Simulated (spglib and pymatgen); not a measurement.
Space group P6₃ (No. 173); a = b = 10.279 Å, c = 6.514 Å, α = β = 90.00°, γ = 120.00°

```
atom  site  symmetry       x       y       z
----  ----  --------  ------  ------  ------
Nd      6c         1  0.1565  0.3730  0.2212
Ga      2b       3..  0.6667  0.3333  0.2996
Ni      2a       3..  0.0000  0.0000  0.4133
Se      6c         1  0.5201  0.0845  0.4485
Se      2b       3..  0.3333  0.6667  0.4312
Se      6c         1  0.2301  0.1320  0.1459
```

Q: Expand the sites to the full conventional cell.

A: 24 atoms, in fractional coordinates:

```csv
atom,x,y,z
Nd,0.1565,0.3730,0.2212
Nd,0.2165,0.8435,0.2212
Nd,0.3730,0.2165,0.7212
Nd,0.6270,0.7835,0.2212
Nd,0.7835,0.1565,0.7212
Nd,0.8435,0.6270,0.7212
Ga,0.3333,0.6667,0.7996
Ga,0.6667,0.3333,0.2996
Ni,0.0000,0.0000,0.4133
Ni,0.0000,0.0000,0.9133
Se,0.0845,0.5644,0.9485
Se,0.4356,0.5201,0.9485
Se,0.4799,0.9155,0.9485
Se,0.5201,0.0845,0.4485
Se,0.5644,0.4799,0.4485
Se,0.9155,0.4356,0.4485
Se,0.3333,0.6667,0.4312
Se,0.6667,0.3333,0.9312
Se,0.0981,0.2301,0.6459
Se,0.1320,0.9019,0.6459
Se,0.2301,0.1320,0.1459
Se,0.7699,0.8680,0.6459
Se,0.8680,0.0981,0.1459
Se,0.9019,0.7699,0.1459
```

Coordinates from mp-1190815 of the Materials Project (computed, not measured). (spglib and pymatgen; tolerance 0.01 Å.)
